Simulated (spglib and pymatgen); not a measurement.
**Nd2WO6: a form to analyse**

Space group C2/c (No. 15); a = 17.130 Å, b = 11.754 Å, c = 5.705 Å, α = 90.00°, β = 108.30°, γ = 90.00°

```tsv
atom	site	symmetry	x	y	z
Nd	4e	2	0.0000	0.1083	0.7500
Nd	8f	1	0.1773	0.1137	0.3822
Nd	4e	2	0.0000	0.3702	0.2500
W	8f	1	0.3497	0.1476	0.0560
O	8f	1	0.1057	0.7182	0.1415
O	8f	1	0.2280	0.2976	0.2318
O	8f	1	0.2719	0.0567	0.1263
O	8f	1	0.0935	0.0154	0.5731
O	8f	1	0.0781	0.2411	0.0789
O	8f	1	0.4200	0.0377	0.0172
```

Primitive lattice vectors (Å):
```
 8.5648  -5.8772   0.0000
 8.5648   5.8772   0.0000
-1.7913   0.0000   5.4161
```

Task: Compute the reciprocal basis b1, b2, b3 (a_i·b_j = 2π δ_ij).

Result: rows in 1/Å:
```
 0.3668  -0.5345   0.1213
 0.3668   0.5345   0.1213
 0.0000   0.0000   1.1601
```

Zone volume 0.4549 Å⁻³.

Task: How many irreducible k-points remain of a Γ-centred 4×4×4 mesh, with time reversal?

Result: 24 of 64.

The structure is the DFT-relaxed one (GGA, GGA+U or r2SCAN) of Materials Project entry mp-18479. By spglib and pymatgen, symprec 0.01 Å.
